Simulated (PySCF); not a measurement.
Gas-phase reaction: SiH4 + SiCl4 → 2 SiH2Cl + 2 Cl

Energies from PySCF (xtb for GFN2), thermal terms from the rigid-rotor harmonic-oscillator model, ideal gas at 1 bar. † marks an energy on the PBE0/def2-TZVP geometry and frequencies; other levels use their own. Open shells (unrestricted): SiH2Cl (multiplicity 2), Cl (multiplicity 2); the rest are closed-shell singlets. GFN2 has no spin-polarisation term. Spin-orbit splitting is ignored; it lowers the true energy and changes the entropy of Cl. SiH2Cl: computed as isolated molecules; such fragments, hydroxides, amides, oligomers or adducts are transient or little studied in the gas.

```csv
level,"ΔH°(298 K), kJ"
GFN2-xTB,___
HF/def2-TZVP†,681
M06-2X/def2-TZVP†,914
PBE/def2-TZVP†,903
PBE0/def2-QZVP†,___
ωB97M-V/def2-TZVP†,___
```

### Question
Complete the blanks.

### Answer

- GFN2-xTB, ΔH°(298 K), kJ: 841
- PBE0/def2-QZVP†, ΔH°(298 K), kJ: 898
- ωB97M-V/def2-TZVP†, ΔH°(298 K), kJ: 948
